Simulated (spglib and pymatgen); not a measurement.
Input:

```
Ca(BiAu3)2
1.0
    5.65652     0.00000     0.00000
   -2.82826     4.89869     0.00000
    0.00000     0.00000    13.92760
Ca Bi Au
2 4 12
Cartesian
  0.00000   0.00000   8.13511
  2.82826   1.63290  12.72008
  2.82826   1.63290   9.27578
  0.00000   3.26579   0.15738
  0.00000   0.00000   4.52786
  0.00000   3.26579   3.52508
  4.23277   0.82200   1.70195
  2.82826   3.25469   1.70195
  1.42375   0.82200   1.70195
  1.41243   2.45032   6.40112
  0.00000   4.89673   6.40112
 -1.41243   2.45032   6.40112
 -1.41385   4.08208  11.03762
  0.00000   1.63322  11.03762
  1.41385   4.08208  11.03762
  2.82826   1.63290   4.07243
  0.00000   3.26579   8.70614
  0.00000   0.00000  13.32036
```

Q: What is the symmetry of this crystal? Give space group, standard cell and sites.

A: Trigonal, point group 3m, Pearson symbol hP18; the primitive cell holds 18 atoms. Sites, in one of the equivalent choices of origin:

Space group P3m1 (No. 156); a = 5.6565 Å, b = 5.6565 Å, c = 13.9276 Å, α = 90.00°, β = 90.00°, γ = 120.00°

| atom | site | symmetry | x | y | z |
|---|---|---|---|---|---|
| Ca | 1a | 3m. | 0.0000 | 0.0000 | 0.5841 |
| Ca | 1c | 3m. | 0.6667 | 0.3333 | 0.9133 |
| Bi | 1c | 3m. | 0.6667 | 0.3333 | 0.6660 |
| Bi | 1b | 3m. | 0.3333 | 0.6667 | 0.0113 |
| Bi | 1a | 3m. | 0.0000 | 0.0000 | 0.3251 |
| Bi | 1b | 3m. | 0.3333 | 0.6667 | 0.2531 |
| Au | 3d | .m. | 0.3356 | 0.1678 | 0.1222 |
| Au | 3d | .m. | 0.0004 | 0.5002 | 0.4596 |
| Au | 3d | .m. | 0.1667 | 0.3334 | 0.7925 |
| Au | 1c | 3m. | 0.6667 | 0.3333 | 0.2924 |
| Au | 1b | 3m. | 0.3333 | 0.6667 | 0.6251 |
| Au | 1a | 3m. | 0.0000 | 0.0000 | 0.9564 |

Coordinates from mp-1227488 of the Materials Project (computed, not measured). Worked out with spglib and pymatgen to 0.01 Å.
